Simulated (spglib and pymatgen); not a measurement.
**La₄Co₃O₁₀: one structure**

A powder of La4Co3O10 is tetragonal.

Simulated powder pattern, Ag Kα, λ = 0.560885 Å (kinematic, ideal powder, no thermal factors, no anomalous dispersion; the 18 strongest lines at most, above 1 %, up to 2θ = 30°):

```tsv
2θ (°)	I/Imax (%)
8.37	13
9.10	10
11.51	100
11.74	65
13.19	8.9
14.87	29
15.95	12
16.63	41
19.04	9.4
19.86	13
20.27	44
23.13	15
23.61	14
25.38	8.5
26.34	9.9
26.44	13
27.68	7.9
28.02	8.4
```

### Question
Index the lines and give the lattice centring and cell parameters.

### Answer
Centring I, a = 3.877 Å, b = 3.877 Å, c = 28.291 Å, α = 90.00°, β = 90.00°, γ = 90.00°. Lines: 8.37° (101), 9.10° (008), 11.51° (107), 11.74° (110), 13.19° (109), 14.87° (118), 15.95° (0 0 14), 16.63° (200), 19.04° (1 0 15), 19.86° (1 1 14), 20.27° (217), 23.13° (2 0 14), 23.61° (220), 25.38° (2 1 15), 26.34° (307), 26.44° (310), 27.68° (1 0 23), 28.02° (318). The structure behind the pattern has space group I4/mmm (No. 139); the lines alone need not fix it.

The structure is the DFT-relaxed one (GGA, GGA+U or r2SCAN) of Materials Project entry mp-19196. Analysis: spglib and pymatgen, 0.01 Å.
